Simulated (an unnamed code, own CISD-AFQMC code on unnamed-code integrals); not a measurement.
CH2BCl, SMILES `B[C]Cl` (lower singlet) (charge 0, multiplicity 1). This singlet lies 0.37 eV below the relaxed triplet at the level frozen-core CCSD(T)/cc-pVTZ // PBE0-D3(BJ)/def2-TZVP (unnamed code).

Cartesian coordinates (Å):
```xyz
5

B     -0.6455     0.0287     0.0078
C      0.7345    -0.0326    -0.0090
Cl     2.3337    -0.1038    -0.0283
H     -1.2592    -0.9936    -0.1049
H     -1.1635     1.1013     0.1343
```
Charge 0, spin multiplicity 1.

Frozen-core correlation energies in cc-pVDZ at a geometry from PBE0-D3(BJ)/def2-TZVP, on an HF energy of -523.09650 Ha (<S^2> = 0.00, restricted and unstable towards unrestricted orbitals). Wave-function levels are from the unnamed code, the walk from an own CISD-AFQMC code on the unnamed code integrals (time step 0.005/Ha, trial state from CCSD amplitudes, largest double 0.08).

```csv
level,correlation energy (mHa)
MP2,-336.7
CCSD,-376.2
CCSD(T),-389.7
CCSDT(Q),-392.0
```

Question: What correlation energy does phaseless AFQMC give, and where does it lie among these levels?

Answer: -392.1 ± 0.4 mHa (one standard error). AFQMC minus each level: MP2 -55.4 mHa, CCSD -15.8 mHa, CCSD(T) -2.4 mHa, CCSDT(Q) -0.0 mHa.
